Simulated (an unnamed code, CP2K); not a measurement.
A CP2K input for a self-consistent single point of ZrAg2 (P1, 3 atoms in the cell) (DFT LDA (Pade form), GPW, DZVP-MOLOPT-SR-GTH basis, GTH-PADE potentials (GTH_POTENTIALS)):

```
&GLOBAL
  PROJECT run
  RUN_TYPE ENERGY_FORCE
  PRINT_LEVEL MEDIUM
&END GLOBAL
&FORCE_EVAL
  METHOD Quickstep
  STRESS_TENSOR ANALYTICAL
  &DFT
    BASIS_SET_FILE_NAME BASIS_MOLOPT
    POTENTIAL_FILE_NAME GTH_POTENTIALS
    &QS
      METHOD GPW
      EPS_DEFAULT 1E-10
    &END QS
    &MGRID
      CUTOFF 500
      REL_CUTOFF 50
      NGRIDS 5
    &END MGRID
    &SCF
      SCF_GUESS ATOMIC
      EPS_SCF 1E-7
      MAX_SCF 100
      ADDED_MOS 7
      &DIAGONALIZATION
        ALGORITHM STANDARD
      &END DIAGONALIZATION
      &MIXING
        METHOD BROYDEN_MIXING
        ALPHA 0.2
        NBUFFER 10
        BETA 1
      &END MIXING
      &SMEAR ON
        METHOD GAUSSIAN
        SIGMA [eV] 0.1
      &END SMEAR
    &END SCF
    &KPOINTS
      SCHEME MONKHORST-PACK 6 6 7
      GAMMA_CENTERED T
    &END KPOINTS
    &XC
      &XC_FUNCTIONAL PADE
      &END XC_FUNCTIONAL
    &END XC
    &PRINT
      &MO
        EIGENVALUES T
        OCCUPATION_NUMBERS T
        NDIGITS 8
        FILENAME mo
        &EACH
          QS_SCF 0
        &END EACH
        ADD_LAST NUMERIC
      &END MO
      &MULLIKEN ON
      &END MULLIKEN
    &END PRINT
  &END DFT
  &SUBSYS
    &CELL
      ABC 5.15479700 5.15479713 5.15479691
      ALPHA_BETA_GAMMA 139.79588203 139.79587743 58.16335062
      PERIODIC XYZ
    &END CELL
    &COORD
      SCALED
      Zr      -0.02251000     0.00403700    -0.01424800
      Ag       0.67310300     0.67607900     0.01313600
      Ag       0.34940700     0.31988400     0.00111200
    &END COORD
    &KIND Zr
      BASIS_SET DZVP-MOLOPT-SR-GTH
      POTENTIAL GTH-PADE-q12
    &END KIND
    &KIND Ag
      BASIS_SET DZVP-MOLOPT-SR-GTH
      POTENTIAL GTH-PADE-q11
    &END KIND
  &END SUBSYS
  &PRINT
    &FORCES ON
    &END FORCES
    &STRESS_TENSOR ON
    &END STRESS_TENSOR
  &END PRINT
&END FORCE_EVAL
```

Q: Write the same calculation as an input for the unnamed code.

A: This is the input that was run; spellings and numerical settings could be chosen otherwise.

Input for the unnamed code:
```yaml
# ZrAg2
crystal:
  lattice:
    - [-1.771670, 1.771670, 4.504920]
    - [1.771670, -1.771670, 4.504920]
    - [1.771670, 1.771670, -4.504920]
  atoms:
    - { symbol: Zr, position_ang: [0.021790, -0.072275, -0.019033] }
    - { symbol: Ag, position_ang: [0.028545, 0.018000, 6.018780] }
    - { symbol: Ag, position_ang: [-0.050335, 0.054275, 3.010093] }
basis:
  ecutwfc: 420.0 eV
kpoints:
  mp_grid:
    grid: [6, 6, 7]
hamiltonian:
  xc: lda
  pseudopotentials:
    paw: { folder: ./paw }
    kind: paw
scf:
  occupations:
    method: gaussian
    width: 0.1 eV
output:
  forces: true
  eigenvalues: true
  stress: true
```

Basis settings and potentials, where a program has them, do not carry over. This input uses DFT, LDA (PW92), plane waves, PAW files made with PBE. LDA parametrisations can differ slightly between programs.

The starting cell comes from a database of computed structures (which also holds hypothetical and non-ambient phases and stackings), without a prior relaxation at this level. Its atoms were displaced at random from the sites of space group no. 139.
